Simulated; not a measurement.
# Bands, cutoff and cost in G0W0 for BaNaCeSbO6 (F-43m), part 2 of 2

Wanted: a G0W0 gap for BaNaCeSbO6 (F-43m) that is converged in bands and cutoff, or an estimate of the limit.

G0W0 on PBE, plane waves, PAW; PAW set soft_1. Known limits of the many-body steps: not at the basis limit; f levels unsure; no spin polarisation; f levels unsure; no spin-orbit coupling; coarse k mesh.

So far. Step 4 (837 empty bands, screening to 180 eV): Against the run with 4×4×4 mesh, 389 empty bands, screening to 108 eV, PAW set soft_1 files, the gap moves by −0.08 eV.

In doubt: one-shot GW on d or f shells is unsure (steps 2, 3, 4, 5, 6, 7), so the values of those runs are not to be relied on.

**5. Changing the k mesh: 2×2×2 mesh, 389 empty bands, screening to 108 eV, PAW set soft_1 files**

A second mesh at equal bands and cutoff isolates the sampling error. Bands and cutoff differ from the step before, so it is read against an earlier run that matches them.

input.yaml

```yaml
crystal:
  lattice:
    - [0.0, 4.24331034, 4.24331034]
    - [4.24331034, 0.0, 4.24331034]
    - [4.24331034, 4.24331034, 0.0]
  atoms:
    - { symbol: Na, position: [0.75, 0.75, 0.75] }
    - { symbol: Ba, position: [0.25, 0.25, 0.25] }
    - { symbol: Ce, position: [0.0, 0.0, 0.0] }
    - { symbol: Sb, position: [0.5, 0.5, 0.5] }
    - { symbol: O, position: [0.73730736, 0.26269264, 0.26269264] }
    - { symbol: O, position: [0.26269264, 0.73730736, 0.73730736] }
    - { symbol: O, position: [0.73730736, 0.73730736, 0.26269264] }
    - { symbol: O, position: [0.26269264, 0.26269264, 0.73730736] }
    - { symbol: O, position: [0.26269264, 0.73730736, 0.26269264] }
    - { symbol: O, position: [0.73730736, 0.26269264, 0.73730736] }
kpoints:
  mp_grid: { grid: [2, 2, 2] }
hamiltonian:
  xc: pbe
  pseudopotentials: { kind: paw, paw: { folder: soft_1 } }
scf:
  occupations: { method: fixed }
gw:
  n_empty_bands: 389
  ecut_chi: 108
  qp_bands: [v3, c3]
  qp_kpoints: band_edges
  screening: { model: contour_deformation }
```

On the command line:

```sh
$ dft run input.yaml --threads 2 --pin off --max-ram 92160MiB --backend cuda --events-out ev --progress --plain --runs-dir out --devices 1 --max-vram 13GiB
```

Numbers of over 12 decimals in the logs are rounded to 6 here.

The program printed:

```text
GPUs: using 1 of 1 available (devices: 1).
[...]
GPU FFT provider: cuFFT
GPU libraries: cuBLAS 13.8.2, cuFFT 12.4.0, cuSOLVER 12.3.4
Crystal: 10 atoms, lattice volume = 152.807 Å³
Basis set: ecut = 420 eV, 2975 PW (Γ)
Bands: 51, of which v1, the nominal top of the filled ones, is band 41 counted from 1 (40 counted from 0)
Symmetry: 24 space group operations
[...]
k-points: 3 of 8
[...]
2    40      6.7900   -25.2161     4.5408   -20.2559  0.7094     6.3653     6.3707  root
     2    41      7.6846   -25.9312     4.9621   -20.5358  0.7130     7.2464     7.2513  root
     2    42      9.6520   -22.6014   -12.8071   -37.5733  0.5694    12.1509    11.8168  root ?
     2    43      9.8710   -23.6120   -11.8974   -37.6717  0.5760    12.3494    12.0334  root ?
     2    44      9.8710   -23.6120   -11.8974   -37.6717  0.5760    12.3494    12.0334  root ?
[key lines of the parts left out:]
SCF converged after 18 iterations
Free energy (F): -23909.945937 eV
Fermi energy:    7.706922 eV
```

It took 7.2 s on 1 × NVIDIA H100 80GB HBM3 (shared by 6 runs) with 2 threads of AMD EPYC 7R13 (Zen 3), shared host; peak memory 1.3 GiB.

Numbers from this step:

```
bands summed                                 : 430
RPA ε∞ on this mesh (eigenvalues)            : 4.705, 4.705, 4.705
plane waves in the screening matrix          : 387
G0W0 gap on the mesh                         : 4.524 eV
k of the valence top                         : 0, 0, 0
k of the conduction bottom                   : 0, 0, 0
starting gap on the mesh                     : 1.933 eV
least direct G0W0 gap on the computed points : 4.524 eV
```

Against the run with 4×4×4 mesh, 389 empty bands, screening to 108 eV, PAW set soft_1 files, the gap moves by +0.09 eV, while the start moved by +0.05 eV.

**6. Changing the frequency model: 4×4×4 mesh, 837 empty bands, screening to 180 eV, plasmon pole, PAW set soft_1 files**

A plasmon pole stands in for the full frequency dependence of the screening; this run shows what that costs in accuracy. Bands and cutoff differ from the step before, so it is read against an earlier run that matches them.

Changes to input.yaml since step 5:

```diff
@@ -17,3 +17,3 @@
 kpoints:
-  mp_grid: { grid: [2, 2, 2] }
+  mp_grid: { grid: [4, 4, 4] }
 hamiltonian:
@@ -24,6 +24,6 @@
 gw:
-  n_empty_bands: 389
-  ecut_chi: 108
+  n_empty_bands: 837
+  ecut_chi: 180.0
   qp_bands: [v3, c3]
   qp_kpoints: band_edges
-  screening: { model: contour_deformation }
+  screening: { model: godby_needs }
```

The program printed:

```text
GPUs: using 1 of 1 available (devices: 1).
[...]
GPU FFT provider: cuFFT
GPU libraries: cuBLAS 13.8.2, cuFFT 12.4.0, cuSOLVER 12.3.4
Crystal: 10 atoms, lattice volume = 152.807 Å³
Basis set: ecut = 420 eV, 2975 PW (Γ)
Bands: 51, of which v1, the nominal top of the filled ones, is band 41 counted from 1 (40 counted from 0)
Symmetry: 24 space group operations
[...]
k-points: 8 of 64 (time reversal used)
[...]
1    40      7.5017   -25.6236     4.6729   -20.3999  0.7595     6.9489     6.9509  root
[...]
7    41      7.4252   -25.5712     4.6328   -20.3835  0.7596     6.8683     6.8703  root
     7    42      9.5908   -22.6614   -12.3710   -37.6557  0.6903    12.3087    12.2141  root
     7    43      9.8159   -23.5980   -11.4689   -37.6423  0.6927    12.4798    12.3913  root
     7    44      9.8449   -23.7213   -11.4734   -37.7743  0.6920    12.5121    12.4244  root
[key lines of the parts left out:]
SCF converged after 13 iterations
Free energy (F): -23910.035135 eV
Fermi energy:    7.690981 eV
```

It took 97 s on 1 × NVIDIA H100 80GB HBM3 (shared by 6 runs) with 2 threads; peak memory 5.8 GiB; 2.7 min of CPU time.

This step gave:

```yaml
bands_summed: 878
plasmon_pole_fit_frequency: 27.20 eV
rpa_eps_infinity_on_this_mesh_eigenvalues: 4.613, 4.613, 4.613
plane_waves_in_the_screening_matrix: 869
g0w0_gap_on_the_mesh: 5.027 eV
k_of_the_valence_top: 0, 0, 0
k_of_the_conduction_bottom: 0, 0, 0
starting_gap_on_the_mesh: 1.885 eV
least_direct_g0w0_gap_on_the_computed_points: 5.027 eV
```

Against the run with 4×4×4 mesh, 837 empty bands, screening to 180 eV, PAW set soft_1 files, the gap moves by +0.67 eV.

**7. Changing the files and raising the bands: 4×4×4 mesh, 1242 empty bands, screening to 234 eV, hard PAW files**

Other atomic data (hard PAW) test the pseudisation: the cutoff goes from 420 to 930 eV and the valence electrons from 82 to 88, which opens shells that were frozen. Bands and screening cutoff change too, so the step is no clean test of the files.

This step: G0W0 on PBE, plane waves, PAW.

Changes to input.yaml since step 6:

```diff
@@ -20,3 +20,3 @@
   xc: pbe
-  pseudopotentials: { kind: paw, paw: { folder: soft_1 } }
+  pseudopotentials: { kind: paw, source: dft }
 scf:
@@ -24,6 +24,6 @@
 gw:
-  n_empty_bands: 837
-  ecut_chi: 180.0
+  n_empty_bands: 1242
+  ecut_chi: 234.0
   qp_bands: [v3, c3]
   qp_kpoints: band_edges
-  screening: { model: godby_needs }
+  screening: { model: contour_deformation }
```

The program printed:

```text
GPUs: using 1 of 1 available (devices: 1).
[...]
GPU FFT provider: cuFFT
GPU libraries: cuBLAS 13.8.2, cuFFT 12.4.0, cuSOLVER 12.3.4
Crystal: 10 atoms, lattice volume = 152.807 Å³
Basis set: ecut = 930 eV, 9841 PW (Γ)
Bands: 54, of which v1, the nominal top of the filled ones, is band 44 counted from 1 (43 counted from 0)
Symmetry: 24 space group operations
[...]
k-points: 8 of 64 (time reversal used)
[...]
7    43      7.5205   -25.1948     4.3921   -19.9796  0.7055     6.6756     6.6973  root
     7    44      7.7239   -25.5682     4.3883   -20.3780  0.7047     6.9022     6.9220  root
     7    45      9.8969   -22.5969   -13.1590   -37.5688  0.5611    12.0500    11.7098  root ?
     7    46     10.1212   -23.5307   -12.2409   -37.5584  0.5658    12.2183    11.9080  root ?
     7    47     10.1504   -23.6546   -12.2594   -37.6910  0.5643    12.2425    11.9274  root ?
[key lines of the parts left out:]
SCF converged after 16 iterations
Free energy (F): -26674.161995 eV
Fermi energy:    7.990428 eV
```

Run time: 2.4 min. Hardware: 1 × NVIDIA H100 80GB HBM3 (shared by 6 runs) with 2 threads; peak memory 5.6 GiB.

This step gave:

- bands summed: 1286
- RPA ε∞ on this mesh (eigenvalues): 4.599, 4.599, 4.599
- plane waves in the screening matrix: 1243
- G0W0 gap on the mesh: 4.516 eV
- k of the valence top: 0, 0, 0
- k of the conduction bottom: 0, 0, 0
- starting gap on the mesh: 1.892 eV
- least direct G0W0 gap on the computed points: 4.516 eV

Against the run with 4×4×4 mesh, 837 empty bands, screening to 180 eV, PAW set soft_1 files, the gap moves by +0.16 eV.

**8. Convergence and cost**

Times are wall times on 1 × NVIDIA H100 80GB HBM3 (shared by 6 runs) with 2 threads of AMD EPYC 7R13 (Zen 3), shared host, good to a factor of about two.

```
 mesh           files            frequency  bands summed  cutoff (eV)  start (eV)  G0W0 (eV)     time  host memory (GiB)
4×4×4  PAW set soft_1  contour deformation           178           54       1.885      4.728     11 s                1.2
4×4×4  PAW set soft_1  contour deformation           430          108       1.885      4.438     16 s                1.6
4×4×4  PAW set soft_1  contour deformation           878          180       1.885      4.354     29 s                2.6
2×2×2  PAW set soft_1  contour deformation           430          108       1.933      4.524    7.2 s                1.3
4×4×4  PAW set soft_1         plasmon pole           878          180       1.885      5.027     97 s                5.8
4×4×4        hard PAW  contour deformation          1286          234       1.892      4.516  2.4 min                5.6
```

The parts of the quasiparticle energy at the two band edges (eV; QP = start + Σx + Σc − Vxc):

```
      run               edge  start      Σx      Σc     Vxc     Z     QP
178 bands        valence top   7.69  -25.91    5.12  -20.61  0.72   7.51
178 bands  conduction bottom   9.58  -22.53  -12.27  -37.46  0.58  12.24
430 bands        valence top   7.69  -25.91    4.89  -20.61  0.71   7.28
430 bands  conduction bottom   9.58  -22.53  -12.79  -37.46  0.57  11.72
878 bands        valence top   7.69  -25.91    4.67  -20.61  0.71   7.06
878 bands  conduction bottom   9.58  -22.53  -13.09  -37.46  0.56  11.41
```

**9. Summary of results**

| Quantity | Value |
| --- | --- |
| 178 bands, 54 eV | 4.728 eV |
| 430 bands, 108 eV | 4.438 eV |
| 878 bands, 180 eV | 4.354 eV |
| mesh and start | 4×4×4, PBE |

In words: From 178 to 878 bands the gap moves by −0.37 eV while the time grows 2.5-fold. Σc changes by −0.45 eV at the valence top and −0.83 eV at the conduction bottom, so both edges matter. On the 2×2×2 mesh in place of 4×4×4 the gap differs by +0.09 eV, of which +0.05 eV is already in the start. The plasmon-pole model gives +0.67 eV against contour deformation, 27 % of the correction, and saved no time in this program. With hard PAW files and 1286 bands the gap is 4.52 eV. Empty 4f levels lie among the conduction bands. Their place in the start is unsure; it enters the screening, and the edge itself where they lie low. The runs have no spin polarisation. For a closed low-spin shell that is the natural state; where a d or f shell is open it is a constraint, and the gap is then not the crystal's own. The compound holds f electrons or empty f levels, where one-shot G0W0 is unsure. The many-body steps are scalar-relativistic: spin-orbit coupling is not in them. The program marks a band-edge row as in doubt, so the gap is less sure than its digits.

[Paths, hosts, dates, memory and timing lines, banners, echoed tables and standing remarks are left out of the program output.]

[Logs are printed without paths, hosts, clocks, repeated set-up lines and the standing remarks that a program may print on its own settings, such as how far it seeks lower states.]

[Runs of the session that timed out or met a known fault of the program may be left out.]

[Cells called generated may have been cut or substituted from an entry of the Crystallography Open Database or the Materials Project.]

[Hosts, paths, dates, database ids (printed as entryN), source tags and the programs' standing remarks are cut or masked in the printed files.]
